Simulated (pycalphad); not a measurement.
**Effect of Sn content in Al-Sn**

CALPHAD calculation (pycalphad, COST 507 light-alloy database (1999)), 1 atm. The data set is of 1999 and partly superseded. Phase fractions are per mole of atoms.

```csv
alloy,liquidus (°C),first solid,solidus (°C),phases at 367 °C
Al-40.9Sn (at.%),583,fcc,229,"fcc 0.55, liquid 0.45"
Al-61.35Sn (at.%),545,fcc,229,"liquid 0.67, fcc 0.33"
Al-81.8Sn (at.%),453,fcc,229,"liquid 0.90, fcc 0.10"
```
